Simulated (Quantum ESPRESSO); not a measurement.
Field gradients of YHSe from PBE PAW (JTH datasets; density from pw.x of a modified build of Quantum ESPRESSO, gradients reconstructed from it by a script). The input of pw.x:

```
&CONTROL
  calculation = 'scf'
  prefix = 'x'
  pseudo_dir = './pseudo'
  outdir = './out'
  tprnfor = .true.
/
&SYSTEM
  ibrav = 0
  nat = 3
  ntyp = 3
  ecutwfc = 60
  ecutrho = 240
  occupations = 'fixed'
  nbnd = 13
/
&ELECTRONS
  conv_thr = 1e-11
/
ATOMIC_SPECIES
Y 88.906 Y.GGA_PBE-JTH.UPF
H 1.008 H.GGA_PBE-JTH.UPF
Se 78.971 Se.GGA_PBE-JTH.UPF
CELL_PARAMETERS angstrom
    3.802520719652     0.000000000000     0.000000000000
   -1.901260359826     3.293079541635     0.000000000000
    0.000000000000     0.000000000000     3.993861000000
ATOMIC_POSITIONS crystal
Y      0.000000000000     0.000000000000     0.000000000000
H      0.333333333333     0.666666666667     0.000000000000
Se     0.666666666667     0.333333333333     0.500000000000
K_POINTS automatic
7 7 6 0 0 0
```
The cell was made here from a computed Materials Project entry: strained by +2 % along the unique axis and by -1 % across it, atoms relaxed (PBE without dispersion, pw.x of Quantum ESPRESSO, symmetry kept). The parent is YHSe in P-6m2; whether this form has been observed was not checked. Stability against distortions was not tested. The run has no spin polarisation.

Vzz is the sum of three terms, each taken along its main axis: the smooth valence density, the ions (nucleus and frozen core) with the augmentation charges of all other spheres, and the all-electron minus smooth density in the atom's own sphere. The split hangs on the datasets.  Cores are frozen. Against all-electron runs on small test molecules, this scheme's |Vzz| missed by −3 to +1 % on H. Y, Se had no test against all-electron runs.

```json
[
 {"site": "Y (atom 1)", "smooth valence density": "0.025", "ions and other spheres": "-0.024", "own sphere": "(withheld)", "Vzz (a.u.)": "(withheld)"},
 {"site": "H (atom 2)", "smooth valence density": "0.323", "ions and other spheres": "-0.375", "own sphere": "(withheld)", "Vzz (a.u.)": "(withheld)"},
 {"site": "Se (atom 3)", "smooth valence density": "-0.070", "ions and other spheres": "0.084", "own sphere": "(withheld)", "Vzz (a.u.)": "(withheld)"}
]
```

Problem. Fill in the missing entries.

Solution. 
- Y (atom 1), own sphere: 0.335
- Y (atom 1), Vzz (a.u.): 0.337
- H (atom 2), own sphere: 0.000
- H (atom 2), Vzz (a.u.): -0.051
- Se (atom 3), own sphere: 0.654
- Se (atom 3), Vzz (a.u.): 0.669
